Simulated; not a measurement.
Mean-square displacements in Mo, cell Mo48, first heated far above this temperature, then brought to it [in the run: mean temperature 3008 K (target 3130 K); density 8.50 g/cm³, volume +4 % from the start cell's; mean pressure -3.3 GPa against a target of 0; one k-point, which a denser mesh shifts by 0.0 GPa in pressure and 0.07 eV/Å in forces], at 3008 K. The numbers are results of PBE (plane waves, PAW), not measurements.

| t (ps) | MSD Mo (Å²) |
|---|---|
| 0.024 | 0.043 |
| 0.034 | 0.083 |
| 0.050 | 0.169 |
| 0.072 | 0.308 |
| 0.102 | 0.501 |
| 0.146 | 0.727 |
| 0.210 | 0.976 |
| 0.302 | 1.33 |
| 0.432 | 1.81 |
| 0.620 | 2.57 |
| 0.888 | 3.75 |
| 1.270 | 5.29 |
| 1.820 | 7.94 |

Q: Which species diffuse, and with what coefficients (D = slope/6 at long times)?

A: All species diffuse (liquid). D(Mo) is roughly 7.7 × 10⁻⁵ cm²/s (± 18 % between four groups of atoms; the run of 3.6 ps is short for it).  (1 Å²/ps = 10⁻⁴ cm²/s; fit over 20 to 60 % of the run; no finite-size correction, which would raise a liquid's D by some tens of per cent).
